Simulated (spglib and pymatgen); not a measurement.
**Ba2Y(CuO2)3 in P4/mmm**

Space group P4/mmm (No. 123); a = b = 3.891 Å, c = 12.123 Å, α = β = γ = 90.00°

| atom | site | symmetry | x | y | z |
|---|---|---|---|---|---|
| Ba | 2h | 4mm | 0.5000 | 0.5000 | 0.1971 |
| Y | 1d | 4/mmm | 0.5000 | 0.5000 | 0.5000 |
| Cu | 2g | 4mm | 0.0000 | 0.0000 | 0.3681 |
| Cu | 1a | 4/mmm | 0.0000 | 0.0000 | 0.0000 |
| O | 4i | 2mm. | 0.0000 | 0.5000 | 0.3791 |
| O | 2g | 4mm | 0.0000 | 0.0000 | 0.1493 |

Q: Describe the stacking of atomic layers parallel to (100) and the surface mesh of an ideal cut.

A: Surface mesh 3.891 Å × 12.123 Å, angle 90.0°, area 47.17 Å². The stacking repeats (up to a lateral shift) every 3.891 Å. Layers (atoms within 0.1 Å grouped), per mesh:

| layer | height (Å) | atoms | gap to next (Å) |
|---|---|---|---|
| 1 | 0.00 | Cu3 O4 | 1.95 |
| 2 | 1.95 | Ba2 O2 Y | 1.95 |

Coordinates from mp-22215 of the Materials Project (computed, not measured). (spglib and pymatgen; tolerance 0.01 Å.)
